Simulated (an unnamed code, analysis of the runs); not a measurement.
# Conductance against length: chain of 1 thiophene ring with isocyanide ends, between Au (111) faces with adatoms, and longer members, part 3 of 5

Aim: the decay constant of the conductance with molecular length.

unnamed code; DFT PBE, plane waves, PAW; relaxation of a junction, electrodes held but for their tips (the session's first sound run).

So far, conductance of the junction (G₀): step 3 (transmission between the leads, 85 atoms, molecule …) 0.0456.

## 5. Relaxing the junction, 92 atoms, molecule oligothiophene 2, isocyanide ends, units 2

This step: DFT PBE, plane waves, PAW; relaxation of a junction, electrodes held but for their tips (unnamed code).

System of this step: chain of 2 thiophene rings with isocyanide ends, between Au (111) faces with adatoms. The cell holds 92 atoms: 74 Au, 10 C, 2 N, 2 S and 4 H. Cell: a = 8.825 Å, b = 8.825 Å, c = 36.844 Å, α = 90.0°, β = 90.0°, γ = 60.0°. Electrodes: Au (111) 3x3 face with an adatom; the apex atoms were set 15.564 Å apart; the free molecule is [C-]#[N+]c1ccc(-c2ccc([N+]#[C-])s2)s1. Regions: lower lead, 37 atoms (37 Au); bridge, 18 atoms (10 C, 2 N, 2 S and 4 H); upper lead, 37 atoms (37 Au). The structure is stacked along c, and the current runs across the ab planes.

The bridge and the electrodes' tips relax, while 72 atoms stay at the lead's spacing, so that the ends still repeat as a lead.

input.yaml

```yaml
crystal:
  lattice:
    - [8.8246926292, 0.0, 0.0]
    - [4.4123463146, 7.6424079975, 0.0]
    - [0.0, 0.0, 36.8440502049]
  atoms:
    - { symbol: Au, position: [0.722222222, 0.722222222, 0.0] }
    - { symbol: Au, position: [0.722222222, 0.055555556, 0.0] }
    - { symbol: Au, position: [0.722222222, 0.388888889, 0.0] }
    - { symbol: Au, position: [0.055555556, 0.722222222, 0.0] }
    - { symbol: Au, position: [0.055555556, 0.055555556, 0.0] }
    - { symbol: Au, position: [0.055555556, 0.388888889, 0.0] }
    - { symbol: Au, position: [0.388888889, 0.722222222, 0.0] }
    - { symbol: Au, position: [0.388888889, 0.055555556, 0.0] }
    - { symbol: Au, position: [0.388888889, 0.388888889, 0.0] }
    - { symbol: Au, position: [0.833333333, 0.833333333, 0.065187652] }
    - { symbol: Au, position: [0.833333333, 0.166666667, 0.065187652] }
    - { symbol: Au, position: [0.833333333, 0.5, 0.065187652] }
    - { symbol: Au, position: [0.166666667, 0.833333333, 0.065187652] }
    - { symbol: Au, position: [0.166666667, 0.166666667, 0.065187652] }
    - { symbol: Au, position: [0.166666667, 0.5, 0.065187652] }
    - { symbol: Au, position: [0.5, 0.833333333, 0.065187652] }
    - { symbol: Au, position: [0.5, 0.166666667, 0.065187652] }
    - { symbol: Au, position: [0.5, 0.5, 0.065187652] }
    - { symbol: Au, position: [0.944444444, 0.944444444, 0.130375304] }
    - { symbol: Au, position: [0.944444444, 0.277777778, 0.130375304] }
    - { symbol: Au, position: [0.944444444, 0.611111111, 0.130375304] }
    - { symbol: Au, position: [0.277777778, 0.944444444, 0.130375304] }
    - { symbol: Au, position: [0.277777778, 0.277777778, 0.130375304] }
    - { symbol: Au, position: [0.277777778, 0.611111111, 0.130375304] }
    - { symbol: Au, position: [0.611111111, 0.944444444, 0.130375304] }
    - { symbol: Au, position: [0.611111111, 0.277777778, 0.130375304] }
    - { symbol: Au, position: [0.611111111, 0.611111111, 0.130375304] }
    - { symbol: Au, position: [0.055555556, 0.055555556, 0.195562956] }
    - { symbol: Au, position: [0.055555556, 0.388888889, 0.195562956] }
    - { symbol: Au, position: [0.055555556, 0.722222222, 0.195562956] }
[... 7 lines left out ...]
    - { symbol: C, position: [0.475782995, 0.500001077, 0.311120334] }
    - { symbol: "N", position: [0.461846454, 0.500001697, 0.342733414] }
    - { symbol: C, position: [0.443074848, 0.500002663, 0.382332918] }
    - { symbol: C, position: [0.304563463, 0.500005462, 0.399181328] }
    - { symbol: C, position: [0.320659324, 0.500006185, 0.43774924] }
    - { symbol: C, position: [0.470754906, 0.500003906, 0.449004572] }
    - { symbol: S, position: [0.589896453, 0.500000825, 0.411880565] }
    - { symbol: C, position: [0.529241097, 0.500003926, 0.485807774] }
    - { symbol: C, position: [0.679334383, 0.500006202, 0.497063112] }
    - { symbol: C, position: [0.69543096, 0.500005543, 0.535631018] }
    - { symbol: C, position: [0.556922339, 0.50000279, 0.552479435] }
    - { symbol: S, position: [0.41010259, 0.50000087, 0.522931783] }
    - { symbol: "N", position: [0.538151725, 0.50000181, 0.592078935] }
    - { symbol: C, position: [0.52421585, 0.500001149, 0.623692013] }
    - { symbol: H, position: [0.197350398, 0.500007142, 0.384863546] }
    - { symbol: H, position: [0.224858594, 0.500008503, 0.456164969] }
    - { symbol: H, position: [0.775132852, 0.500008456, 0.478647395] }
    - { symbol: H, position: [0.802642429, 0.500007091, 0.549948805] }
[... 29 lines left out ...]
    - { symbol: Au, position: [0.611111111, 0.944444444, 0.934812348] }
    - { symbol: Au, position: [0.611111111, 0.277777778, 0.934812348] }
    - { symbol: Au, position: [0.944444444, 0.611111111, 0.934812348] }
    - { symbol: Au, position: [0.944444444, 0.944444444, 0.934812348] }
    - { symbol: Au, position: [0.944444444, 0.277777778, 0.934812348] }
    - { symbol: Au, position: [0.277777778, 0.611111111, 0.934812348] }
    - { symbol: Au, position: [0.277777778, 0.944444444, 0.934812348] }
    - { symbol: Au, position: [0.277777778, 0.277777778, 0.934812348] }
kpoints:
  mp_grid: { grid: [2, 2, 1] }
scf:
  occupations: { method: fermi_dirac, width: 0.1 }
hamiltonian:
  xc: pbe
relax:
  constraints:
    - { sites: [0, 1, 2, 3, 4, 5, 6, 7, 8, 9, 10, 11, 12, 13, 14, 15, 16, 17, 18, 19, 20, 21, 22, 23, 24, 25, 26, 27, 28, 29, 30, 31, 32, 33, 34, 35, 56, 57, 58, 59, 60, 61, 62, 63, 64, 65, 66, 67, 68, 69, 70, 71, 72, 73, 74, 75, 76, 77, 78, 79, 80, 81, 82, 83, 84, 85, 86, 87, 88, 89, 90, 91] }
  f_tol: 0.05
  max_steps: 35
```

The run is started by

```bash
$ dft run input.yaml --threads 16 --pin off --max-ram 61440MiB --backend cuda --events-out ev --progress --plain --runs-dir out --max-vram 78GiB
```

Numbers of over 12 decimals in the logs are rounded to 6 here.

What it wrote:

```text
Warning: the atoms were moved onto the symmetric positions of the space group found under crystal.symmetry.tolerance 1.0e-5 (fractional; no operation is sought that the atoms, as they stand in a round, miss by more than twice it, and no atom is moved by as much as it), and the run uses the moved positions. Before a round's move an operation carried an atom to 1.17e-4 Å from where it should land, the largest such dist [...]
[...]
SCF 1 converged in 9 iterations: F = -978181.786719 eV  dr2 = 5.45e-6
[...]
- { symbol: H, position: [0.771679, 0.500818, 0.481701] }
    - { symbol: H, position: [0.790182, 0.500263, 0.552633] }
    - { symbol: Au, position: [0.501537, 0.497260, 0.677081] }
    - { symbol: Au, position: [0.277778, 0.277778, 0.739249] }
    - { symbol: Au, position: [0.277777778, 0.611111, 0.739249] }
    - { symbol: Au, position: [0.277778, 0.944444, 0.739249] }
[...]
- { symbol: Au, position: [0.944444, 0.277778, 0.934812] }
    - { symbol: Au, position: [0.277777778, 0.611111, 0.934812] }
    - { symbol: Au, position: [0.277778, 0.944444, 0.934812] }
    - { symbol: Au, position: [0.277778, 0.277778, 0.934812] }
[key lines of the parts left out:]
SCF converged after 7 iterations
```

Elapsed: 16 s, on 1 × NVIDIA GB200 with 16 threads of Arm Neoverse V2, shared host; peak memory 2 GiB.

Step by step:

```tsv
step	energy less that of the first step (eV)	largest force component (eV/Å)
1	0.0000	4.0474
2	-0.3771	2.5978
3	-0.5508	0.4285
4	-0.5630	0.2156
5	-0.5646	0.1094
6	-0.5655	0.0730
7	-0.5667	0.0483
```

The atoms that moved most (Å):

```tsv
atom	dx	dy	dz	length
N50	-0.170	-0.006	-0.039	0.174
N39	0.170	0.006	0.039	0.174
C51	-0.159	-0.009	-0.019	0.161
C38	0.159	0.009	0.019	0.161
H52	0.109	-0.002	-0.099	0.147
H55	-0.109	0.002	0.099	0.147
C48	-0.111	-0.003	0.082	0.138
C40	0.111	0.003	-0.082	0.138
```

The largest force component on a free atom ends at 0.048 eV/Å, under the limit of 0.05. The apex atoms end 15.45 Å apart, and their nearest bridge atoms lie at 1.99 Å (Au–C) and 1.99 Å (Au–C).

## 6. Transmission between the leads, 92 atoms, molecule oligothiophene 2, isocyanide ends, units 2

This step: DFT PBE, plane waves, PAW; transmission of a junction between electrodes (unnamed code).

The transmission is computed for this geometry in the same way.

input.yaml

```yaml
crystal:
  lattice:
    - [8.8246926292, 0.0, 0.0]
    - [4.4123463146, 7.6424079975, 0.0]
    - [0.0, 0.0, 36.8440502049]
  atoms:
    - { symbol: Au, position: [0.722222222, 0.722222222, 3.0e-10] }
    - { symbol: Au, position: [0.722222222, 0.055555556, 3.0e-10] }
    - { symbol: Au, position: [0.722222222, 0.388888889, 3.0e-10] }
    - { symbol: Au, position: [0.055555556, 0.722222222, 3.0e-10] }
    - { symbol: Au, position: [0.055555556, 0.055555556, 3.0e-10] }
    - { symbol: Au, position: [0.055555556, 0.388888889, 3.0e-10] }
    - { symbol: Au, position: [0.388888889, 0.722222222, 3.0e-10] }
    - { symbol: Au, position: [0.388888889, 0.055555556, 3.0e-10] }
    - { symbol: Au, position: [0.388888889, 0.388888889, 3.0e-10] }
    - { symbol: Au, position: [0.833333333, 0.833333333, 0.0651876523] }
    - { symbol: Au, position: [0.833333333, 0.166666667, 0.0651876523] }
    - { symbol: Au, position: [0.833333333, 0.5, 0.0651876523] }
    - { symbol: Au, position: [0.166666667, 0.833333333, 0.0651876523] }
    - { symbol: Au, position: [0.166666667, 0.166666667, 0.0651876523] }
    - { symbol: Au, position: [0.166666667, 0.5, 0.0651876523] }
    - { symbol: Au, position: [0.5, 0.833333333, 0.0651876523] }
    - { symbol: Au, position: [0.5, 0.166666667, 0.0651876523] }
    - { symbol: Au, position: [0.5, 0.5, 0.0651876523] }
    - { symbol: Au, position: [0.944444444, 0.944444444, 0.1303753043] }
    - { symbol: Au, position: [0.944444444, 0.277777778, 0.1303753043] }
    - { symbol: Au, position: [0.944444444, 0.611111111, 0.1303753043] }
    - { symbol: Au, position: [0.277777778, 0.944444444, 0.1303753043] }
    - { symbol: Au, position: [0.277777778, 0.277777778, 0.1303753043] }
    - { symbol: Au, position: [0.277777778, 0.611111111, 0.1303753043] }
    - { symbol: Au, position: [0.611111111, 0.944444444, 0.1303753043] }
    - { symbol: Au, position: [0.611111111, 0.277777778, 0.1303753043] }
    - { symbol: Au, position: [0.611111111, 0.611111111, 0.1303753043] }
    - { symbol: Au, position: [0.055555556, 0.055555556, 0.1955629563] }
    - { symbol: Au, position: [0.055555556, 0.388888889, 0.1955629563] }
    - { symbol: Au, position: [0.055555556, 0.722222222, 0.1955629563] }
[... 7 lines left out ...]
    - { symbol: C, position: [0.4932614102, 0.5011171294, 0.3116424307] }
    - { symbol: "N", position: [0.4807089066, 0.5007658668, 0.3437788664] }
    - { symbol: C, position: [0.4554144164, 0.5004266068, 0.3801120203] }
    - { symbol: C, position: [0.3155491408, 0.499950826, 0.3973153312] }
    - { symbol: C, position: [0.3266810381, 0.4996451534, 0.4353519289] }
    - { symbol: C, position: [0.4744034378, 0.5000507945, 0.4487496313] }
    - { symbol: S, position: [0.6024044643, 0.5010150273, 0.4122985784] }
    - { symbol: C, position: [0.5255965622, 0.4999492055, 0.4860627172] }
    - { symbol: C, position: [0.6733189619, 0.5003548466, 0.4994604196] }
    - { symbol: C, position: [0.6844508592, 0.500049174, 0.5374970173] }
    - { symbol: C, position: [0.5445855836, 0.4995733932, 0.5547003282] }
    - { symbol: S, position: [0.3975955357, 0.4989849727, 0.5225137702] }
    - { symbol: "N", position: [0.5192910934, 0.4992341332, 0.5910334821] }
    - { symbol: C, position: [0.5067385898, 0.4988828706, 0.6231699179] }
    - { symbol: H, position: [0.2098183499, 0.4997370669, 0.3821797783] }
    - { symbol: H, position: [0.2283213102, 0.4991819941, 0.4531111339] }
    - { symbol: H, position: [0.7716786898, 0.5008180059, 0.4817012147] }
    - { symbol: H, position: [0.7901816501, 0.5002629331, 0.5526325703] }
[... 29 lines left out ...]
    - { symbol: Au, position: [0.611111111, 0.944444444, 0.9348123483] }
    - { symbol: Au, position: [0.611111111, 0.277777778, 0.9348123483] }
    - { symbol: Au, position: [0.944444444, 0.611111111, 0.9348123483] }
    - { symbol: Au, position: [0.944444444, 0.944444444, 0.9348123483] }
    - { symbol: Au, position: [0.944444444, 0.277777778, 0.9348123483] }
    - { symbol: Au, position: [0.277777778, 0.611111111, 0.9348123483] }
    - { symbol: Au, position: [0.277777778, 0.944444444, 0.9348123483] }
    - { symbol: Au, position: [0.277777778, 0.277777778, 0.9348123483] }
kpoints:
  mp_grid: { grid: [4, 4, 1] }
scf:
  occupations: { method: fermi_dirac, width: 0.1 }
hamiltonian:
  xc: pbe
output:
  transmission: { leads: [[83, 0]], e_range: [-0.7, 0.7], de: 0.035, kmesh: [4, 4] }
  dos: { projected: true, e_range: [-5, 4] }
  write_potential: true
  write_density: true
  volumetric_format: npy
```

What it wrote:

```text
[...]
Crystal: 92 atoms, lattice volume = 2484.833 Å³
Basis set: ecut = 420 eV, 48525 PW (Γ)
Bands: 884, of which v1, the nominal top of the filled ones, is band 736 counted from 1 (735 counted from 0)
Symmetry: 2 space group operations
[...]
k-points: 10 of 16
[...]
transmission: 170 of 560 steps passed
[...]
SCF converged after 11 iterations
[...]
--- Transmission ---
  basis      : 595 plane waves across, 56 finite elements along
  points     : 10, standing for a mesh of 4 x 4
  on the GPU : 10 of these points
[...]
filled         : 0.3 meV over the level at which it is neutral
    channels       : 7.687500e0 a spin
[...]
junction   : crystal 0 to crystal 0, -0.50 to 33.94 Å
    transmission   : 2.292077e-2 a spin
[...]
resistance     : 3.2358e-1 Ω µm² beyond half of each lead's own
```

It took 3.8 min on 1 × NVIDIA GB200 with 16 threads; peak memory 19 GiB.

Table of transmission, one spin by energy, zero at the Fermi level:

energy (eV), transmission, one spin and a bar:
```
   -0.700      0.001 
   -0.665      0.001 
   -0.630      0.001 
   -0.595      0.001 
   -0.560      0.001 
   -0.525      0.002 
   -0.490      0.002 
   -0.420      0.002 
   -0.385      0.003 
   -0.350      0.003 
   -0.315      0.003 
   -0.280      0.004 
   -0.245      0.005 
   -0.210      0.005 
   -0.175      0.007 
   -0.140      0.008 
   -0.105      0.010 
   -0.070      0.013 
   -0.035      0.017 #
    0.000      0.023 #
    0.035      0.032 #
    0.070      0.047 ##
    0.105      0.074 ##
    0.140      0.126 ####
    0.175      0.239 ########
    0.210      0.489 ################
    0.245      0.856 ############################
    0.280      0.909 ##############################
    0.315      0.594 ####################
    0.350      0.319 ###########
    0.385      0.194 ######
    0.420      0.135 ####
    0.490      0.085 ###
    0.525      0.073 ##
    0.560      0.065 ##
    0.595      0.060 ##
    0.630      0.057 ##
    0.665      0.056 ##
    0.700      0.055 ##
```

The conductance is 0.0268 G₀. The conductance is 0.59 times that of the last run that gave one. The lead's Hamiltonian steps by 21.8 meV, which the program lets pass, though it counts in the error estimate. The largest term of the program's error estimate is 84 %, from band edges of the leads and from resonances.

## 7. Conductance and thermopower from T(E), 92 atoms

This step: Landauer integrals over the computed T(E), interpolated linearly between its energies (analysis of the runs above).

T(E) held rigid; rough near sharp steps of T(E). Table of conductance at 300 K by shift of the leads' level:

```tsv
shift of the leads' level (eV)	conductance at 300 K (G₀)
-0.350	0.00294
-0.300	0.00364
-0.250	0.00462
-0.200	0.00601
-0.150	0.00810
-0.100	0.0114
-0.050	0.0169
0.000	0.0272
0.050	0.0486
0.100	0.0986
0.150	0.218
0.200	0.451
0.250	0.678
0.300	0.633
0.350	0.394
```

The thermopower is -87.3 μV/K. The Lorenz ratio is 1.42, where the Wiedemann-Franz law gives 1. These values rest on a semilocal level alignment and on the mesh across the current. Moving the level by up to 0.1 eV either way gives -123 to -57 μV/K.

(Part 3 of 5 ends here.)

[Logs are printed without paths, hosts, clocks, repeated set-up lines and the standing remarks that a program may print on its own settings, such as how far it seeks lower states.]

[Hosts, paths, dates, database ids (printed as entryN), source tags and the programs' standing remarks are cut or masked in the printed files.]
